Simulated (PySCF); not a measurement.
Computed shifts of a molecule C4H5BO2, PBE0/pcSseg-1 run with PySCF, GIAO, gas phase, equivalent atoms averaged, in ppm (number of nuclei): ¹³C: 150.1 (1), 142.3 (2), 135.4 (1). ¹H: 7.39 (2), 7.15 (1), 6.77 (1), 6.69 (1). References: ¹³C against TMS (σ = 186.3 ppm); ¹¹B against BF3 (σ = 88.8 ppm); ¹⁷O against H2O (σ = 334.2 ppm); ¹H against TMS (σ = 31.56 ppm), references at their B3LYP-D3(BJ)/def2-TZVP geometries, non-relativistic. Coordinates come from a ωB97X-D3(BJ)/def2-SVP optimisation. The values are those of a single conformer.

Q: Which molecule gave these data?
(A) C#CC(=C)B(O)O
(B) C=CB1OC(=C)O1
(C) C=CB1OC=CO1
(D) C#CCB1OCO1

A: C, C=CB1OC=CO1
